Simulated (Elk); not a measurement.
# Elk run on ZrBrN (P1, 6 atoms in the cell): self-consistent single point

Computed with PBEsol, all-electron FP-LAPW, Elk's shipped species files, default APW+lo basis in Elk.

Input as run:

```
tasks
  0

xctype
  22

rgkmax
  7.0

rmtscf
  0.82

stype
  0

swidth
  0.0001

avec
    6.8403172424    0.0000000000    0.0000000000
    0.0000000000    7.7843299279    0.0000000000
    0.0000000000    0.0000000000   17.0498460896

atoms
  3   : nspecies
  'Zr.in'   : spfname
  2   : natoms; atposl, bfcmt below
  -0.0054800000  0.4877510000  0.0943320000    0.0 0.0 0.0
  0.4927550000  0.0058910000  0.8997560000    0.0 0.0 0.0
  'Br.in'   : spfname
  2   : natoms; atposl, bfcmt below
  -0.0189980000  -0.0146250000  0.6694340000    0.0 0.0 0.0
  0.5091100000  0.5137870000  0.3345930000    0.0 0.0 0.0
  'N.in'   : spfname
  2   : natoms; atposl, bfcmt below
  -0.0011940000  -0.0037550000  0.0319400000    0.0 0.0 0.0
  0.5238070000  0.5109500000  0.9699460000    0.0 0.0 0.0

ngridk
  5 4 2
```

Output, abridged:

```
│ Elk code version 10.2.4 │

All units are atomic (Hartree, Bohr, etc.)

│ Ground-state run starting from atomic densities │

Lattice vectors :
   6.840317242       0.000000000       0.000000000
   0.000000000       7.784329928       0.000000000
   0.000000000       0.000000000       17.04984609

Unit cell volume      :    907.8580348
Brillouin zone volume :   0.2732257731

Muffin-tin inner radius fraction :   0.1000000000E-01

Nuclei treated as point charges

Species :    1 (Zr)
 parameters loaded from : Zr.in
 name : zirconium
 nuclear charge    :   -40.00000000
 electronic charge :    40.00000000
 atomic mass :    166291.1791
 muffin-tin radius :    2.132000000
 number of radial points in muffin-tin :    597
 atomic positions (lattice), magnetic fields (Cartesian) :
   1 :   0.00000000  0.00000000  0.00000000    0.00000000  0.00000000  0.00000000
   2 :   0.49823500  0.51814000  0.80542400    0.00000000  0.00000000  0.00000000

Species :    2 (Br)
 parameters loaded from : Br.in
 name : bromine
 nuclear charge    :   -35.00000000
 electronic charge :    35.00000000
 atomic mass :    145656.0815
 muffin-tin radius :    1.968000000
 number of radial points in muffin-tin :    497
 atomic positions (lattice), magnetic fields (Cartesian) :
   1 :   0.98648200  0.49762400  0.57510200    0.00000000  0.00000000  0.00000000
   2 :   0.51459000  0.02603600  0.24026100    0.00000000  0.00000000  0.00000000

Species :    3 (N)
 parameters loaded from : N.in
 name : nitrogen
 nuclear charge    :   -7.000000000
 electronic charge :    7.000000000
 atomic mass :    25532.65214
 muffin-tin radius :    1.476000000
 number of radial points in muffin-tin :    297
 atomic positions (lattice), magnetic fields (Cartesian) :
   1 :   0.00428600  0.50849400  0.93760800    0.00000000  0.00000000  0.00000000
   2 :   0.52928700  0.02319900  0.87561400    0.00000000  0.00000000  0.00000000

Total number of atoms per unit cell :    6

   [... lines left out ...]
Maximum (1/2)|G+k|²                   :    7.091907519
Maximum |G| for potential and density :    12.00000000
 potential will be trimmed for |G| > 2 gkmax
Constant for pseudocharge density :    6
Radial integration step length :    4

G-vector grid sizes :     27    30    70
Number of G-vectors :    26431

Maximum angular momentum used for
 APW functions                      :    8
 outer part of muffin-tin           :    6
 inner part of muffin-tin           :    1

Total nuclear charge    :   -164.0000000
Total core charge       :    96.00000000
Total valence charge    :    68.00000000
Total excess charge     :    0.000000000
Total electronic charge :    164.0000000

Effective Wigner radius, rₛ :    1.097392097

Number of empty states         :   24
Total number of valence states :   58
Total number of core states    :   96

Total number of local-orbitals :   66

Exchange-correlation functional :     22     0     0
 PBEsol, Phys. Rev. Lett. 100, 136406 (2008)
 gradient requirement :    1
 generalised gradient approximation (GGA)

Smearing type :    0
 Gaussian
Smearing width :   0.1000000000E-03
Effective electronic temperature (K) :    31.57750248

Mixing type :    3
 Broyden mixing, J. Phys. A: Math. Gen. 17, L317 (1984)

Kohn-Sham potential initialised from atomic data
│ Self-consistent loop started │
│ Loop number : 1 │
 total energy                :     -12524.3560856
│ Loop number : 2 │
 total energy                :     -12524.2136053
RMS change in Kohn-Sham potential (target) :    1.410910747     (  0.1000000000E-05)
Absolute change in total energy (target)   :   0.1424803089     (  0.1000000000E-03)
│ Loop number : 3 │
 total energy                :     -12524.3289955
RMS change in Kohn-Sham potential (target) :    1.400738301     (  0.1000000000E-05)
Absolute change in total energy (target)   :   0.7977012052E-01 (  0.1000000000E-03)
│ Loop number : 4 │
 total energy                :     -12520.4821573
RMS change in Kohn-Sham potential (target) :    1.139401903     (  0.1000000000E-05)
Absolute change in total energy (target)   :    3.826895689     (  0.1000000000E-03)
│ Loop number : 5 │
 total energy                :     -12518.4383127
RMS change in Kohn-Sham potential (target) :   0.4853014982     (  0.1000000000E-05)
Absolute change in total energy (target)   :    3.000568454     (  0.1000000000E-03)
   [... lines left out ...]
Absolute change in total energy (target)   :   0.2885146623E-03 (  0.1000000000E-03)
│ Loop number : 16 │
 total energy                :     -12513.8883189
RMS change in Kohn-Sham potential (target) :   0.7331943606E-05 (  0.1000000000E-05)
Absolute change in total energy (target)   :   0.3817685574E-03 (  0.1000000000E-03)
│ Loop number : 17 │
 total energy                :     -12513.8882425
RMS change in Kohn-Sham potential (target) :   0.5426401679E-05 (  0.1000000000E-05)
Absolute change in total energy (target)   :   0.1717719642E-03 (  0.1000000000E-03)
│ Loop number : 18 │
 total energy                :     -12513.8882551
RMS change in Kohn-Sham potential (target) :   0.1679232623E-05 (  0.1000000000E-05)
Absolute change in total energy (target)   :   0.3033452231E-04 (  0.1000000000E-03)
│ Loop number : 19 │
 total energy                :     -12513.8882947
RMS change in Kohn-Sham potential (target) :   0.5988813132E-06 (  0.1000000000E-05)
Absolute change in total energy (target)   :   0.3202794687E-04 (  0.1000000000E-03)
Convergence targets achieved

│ Loop number : 20 │

Energies :
 Fermi                       :     0.152328228518
 sum of eigenvalues          :     -7349.87834836
 electron kinetic            :      12882.9230118
 core electron kinetic       :      12250.2296465
 Coulomb                     :     -24977.6128112
 Coulomb potential           :     -19682.8203719
 nuclear-nuclear             :     -1064.38703330
 electron-nuclear            :     -28143.6311840
 Hartree                     :      4230.40540604
 Madelung                    :     -15136.2026253
 xc potential                :     -549.980988227
 exchange                    :     -410.147797730
 correlation                 :     -9.05070960003
 total energy                :     -12513.8883068

Density of states at Fermi energy :   0.8407103442E-05
 (states/Hartree/unit cell)

Estimated indirect band gap :   0.6963297471E-01
 from k-point      1 to k-point     21
Estimated direct band gap   :   0.6970132008E-01
 at k-point      1

Charges :
 core                        :    96.00000000
 valence                     :    68.00000000
 interstitial                :    15.25056168
 muffin-tins (core leakage)
  species :    1 (Zr)
   atom    1                 :    36.76019648     (  0.7966693969E-04)
   atom    2                 :    36.73232689     (  0.7942729560E-04)
  species :    2 (Br)
   atom    1                 :    32.07858081     (  0.4804831207E-03)
   atom    2                 :    32.06818902     (  0.4799801632E-03)
  species :    3 (N)
   atom    1                 :    5.549383517     (  0.5726110210E-05)
   atom    2                 :    5.560761605     (  0.5734677582E-05)
 total in muffin-tins        :    148.7494383
 total calculated charge     :    163.9818434
 total charge                :    164.0000000
 error                       :   0.1815656273E-01

│ Self-consistent loop stopped │
```

The run converged in 20 iterations. The count includes the last loop, which Elk runs after its targets are met.

The starting cell comes from a database of computed structures (which also holds hypothetical and non-ambient phases and stackings), without a prior relaxation at this level. Its atoms were displaced at random from the sites of space group no. 59. Values depend on the basis (sphere radii, cutoffs, local orbitals), which need not be converged.

Cost on one core of a shared machine: roughly 7 min.
